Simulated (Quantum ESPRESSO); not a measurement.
Input and output of a self-consistent single point for Pt3Ti (P4mm, 4 atoms in the cell) (Quantum ESPRESSO).

Method: PBE, SSSP 1.1.2 efficiency (PBE) pseudopotentials (plane waves; Quantum ESPRESSO).

```
Pt3Ti
1.0
    3.93960     0.00000     0.00000
    0.00000     3.93960     0.00000
    0.00000     0.00000     3.93960
Ti Pt
1 3
Cartesian
  0.00000   0.00000   0.05000
  0.00000   1.96980   1.96980
  1.96980   0.00000   1.96980
  1.96980   1.96980   0.00000
```

Reference input (self-consistent single point, DFT, PBE, plane waves, SSSP 1.1.2 efficiency (PBE) pseudopotentials): ecutwfc = 50 Ry; ecutrho = 400 Ry; occupations = smearing; smearing = gaussian; degauss = 0.0073499 Ry; potentials = {Ti: ti_pbe_v1.4.uspp.F.UPF, Pt: pt_pbe_v1.4.uspp.F.UPF}; K_POINTS = automatic 4 4 4 0 0 0; conv_thr = 1e-10 Ry; mixing_beta = 0.4. This run's input differs from it in these lines:

```diff
@@ -14,5 +14,3 @@
   ecutrho = 400
-  occupations = 'smearing'
-  smearing = 'gaussian'
-  degauss = 0.0073499
+  occupations = 'tetrahedra_opt'
 /
```

Output (repeated stretches shortened):

```
     Self-consistent Calculation

     iteration #  1     ecut=    50.00 Ry     beta= 0.40

     negative rho (up, down):  5.385E-01 0.000E+00

     total energy              =    -737.28937545 Ry
     estimated scf accuracy    <      29.47808172 Ry

     iteration #  2     ecut=    50.00 Ry     beta= 0.40

     negative rho (up, down):  5.502E-01 0.000E+00

     total energy              =    -752.38789661 Ry
     estimated scf accuracy    <      20.11037402 Ry

     iteration #  3     ecut=    50.00 Ry     beta= 0.40

     negative rho (up, down):  5.488E-01 0.000E+00

     total energy              =    -751.75080602 Ry
     estimated scf accuracy    <       5.53899043 Ry

   [... 95 blocks of this kind left out ...]

     iteration # 99     ecut=    50.00 Ry     beta= 0.40

     negative rho (up, down):  5.424E-01 0.000E+00

     total energy              =    -751.58793607 Ry
     estimated scf accuracy    <       0.00002450 Ry

     iteration #100     ecut=    50.00 Ry     beta= 0.40

     negative rho (up, down):  5.424E-01 0.000E+00

     total energy              =    -751.58793399 Ry
     estimated scf accuracy    <       0.00001168 Ry
     End of self-consistent calculation

     convergence NOT achieved after 100 iterations: stopping

   JOB DONE.
```

The run ended unconverged after 100 iterations. 

The starting cell has typed, rounded lattice constants, without a prior relaxation at this level. Its lattice was rescaled by up to half a per cent. One atom was moved a little off its site on purpose.

Cost on one core of a shared machine: roughly 4 min.
